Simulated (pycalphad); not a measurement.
CALPHAD calculation (pycalphad, COST 507 light-alloy database (1999)), 1 atm. The database dates from 1999; later assessments differ in places, in temperatures and in the compounds included. Amounts are mole fractions of atoms. Diffusion is slow at the low end, where real alloys seldom reach equilibrium.

Q: Give the equilibrium state of Nb-51.24Ti (wt.%) at 800 K.

A: HCP_A3, fraction 0.564, with 97.2 Ti wt.%; BCC_A2, fraction 0.436, with 15.6 Ti wt.%.

Q: Give the equilibrium state of Nb-51.24Ti (wt.%) at 2100 K.

A: BCC_A2, fraction 0.772, with 48.5 Ti wt.%; LIQUID, fraction 0.228, with 61.3 Ti wt.%.

BCC_A2 is bcc; HCP_A3 is hcp.
